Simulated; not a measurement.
This triplet is an excited state, 0.63 eV above the relaxed singlet at the level frozen-core CCSD(T)/cc-pVTZ // B3LYP-D3(BJ)/def2-TZVP.

Species: CH6Si2, SMILES `C[Si][SiH3]` (excited triplet) (charge 0, multiplicity 3).

Problem. Give a relaxed geometry from B3LYP-D3(BJ)/def2-TZVP.

Solution. the end point of this relaxation (outside a Z-matrix the atoms follow the SMILES, hydrogens last).
Z-matrix (Å, degrees):
```
Si
C 1 1.8984
H 2 1.0912 1 110.41
H 2 1.0925 3 108.16 1 121.14
H 2 1.0925 3 108.14 4 117.84
Si 1 2.3261 2 121.53 3 -179.45
H 6 1.4812 1 107.41 2 179.97
H 6 1.4870 7 108.88 1 -121.36
H 6 1.4870 7 108.89 8 -117.11
```
